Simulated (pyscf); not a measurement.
9 silicon, germanium or tin steps of one kind (four-centre exchange, closed-shell): barrier in kJ/mol, from the separated reactants or the lowest minimum found. Optimised with ωB97X-D3(BJ)/def2-SVP in PySCF. Functionals in def2-TZVP; the last column is ωB97M-D3(BJ)/def2-TZVP. Rows were drawn at random from the steps of this kind and element class whose saddle was verified and whose references are stable.

```
step                                                PBE  PBE0-D3(BJ)  B3LYP-D3(BJ)  ωB97M-D3(BJ)
------------------------------------------------  -----  -----------  ------------  ------------
Cl–GeH(Cl)–Cl + HCl → Cl–Ge(Cl)(Cl)–Cl + H₂       161.8        173.5         182.7         196.7
SiH₄ + NH₃ → H₂N–SiH₃ + H₂                        155.4        162.1         176.0         175.4
HO–SiH: [singlet] + HF → HO–Si:–F [singlet] + H₂  -14.3          0.2           6.9           7.7
H₃Sn–SnH₃ + HF -> F–SnH₂–SnH₃ + H₂                 85.3        104.5         102.8         113.5
HO–SiH₂–OH + HF → HO–SiH(OH)–F + H₂                72.4         88.9          96.3          96.0
H₃Si–AsH₂ + SiH₄ → H₃Si–AsH–SiH₃ + H₂             219.0        226.6         245.5         257.4
F–CH(F)–O–SiH₃ + HF -> HO–CH(F)–F + F–SiH₃         71.8         83.5          90.5          88.6
HO–AsH–GeH₃ + H₂ → H₃Ge–AsH₂ + H₂O                164.5        179.0         188.6         193.1
H₂N–SiH₂–F + SiH₄ → F–SiH₂–NH–SiH₃ + H₂           180.6        182.9         196.4         198.2
```

Differences from the last column (kJ/mol): PBE: mean -25.6, median -23.5, mean size 25.6, lower in 9 of 9; PBE0-D3(BJ): mean -13.9, median -13.4, mean size 13.9, lower in 9 of 9; B3LYP-D3(BJ): mean -4.5, median -1.7, mean size 5.2, lower in 6 of 9. PBE is closest for row 7 (16.7 kJ/mol apart) and farthest for row 6 (38.4 kJ/mol). PBE, r²SCAN and M06-2X carry no added dispersion term. The last column is a level with limits of its own. Each barrier is that of the saddle found. Elements up to Kr have no core potential and no relativistic terms here. Elements past Kr carry the def2 core potentials, without spin-orbit coupling.
